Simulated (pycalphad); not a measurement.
All values are pycalphad results on the COST 507 light-alloy database (1999) (1 atm), not direct measurements. These are 1990s assessments: newer ones move some temperatures and phases. Phase fractions are per mole of atoms. Diffusion is slow at the low end, where real alloys seldom reach equilibrium.

Task: Give the equilibrium state of Al-1.84Li (at.%) at 450 K.

Result: 
```
T = 450.00 K, P = 101325 Pa, N = 1 mol of atoms
G = -14277 J/mol, H = 3417 J/mol, S = 39.32 J/(mol K)  (SER reference)
chemical potentials (J/mol): Al -13641, Li -48245
phase             fraction      x(Al)      x(Li)
FCC_A1              0.9990     0.9821     0.0179
ALLI                0.0010     0.5276     0.4724
```

Database names, with the compositions (at.%) that they take in these runs: ALLI: Al 52 Li 47. FCC_A1 is fcc.
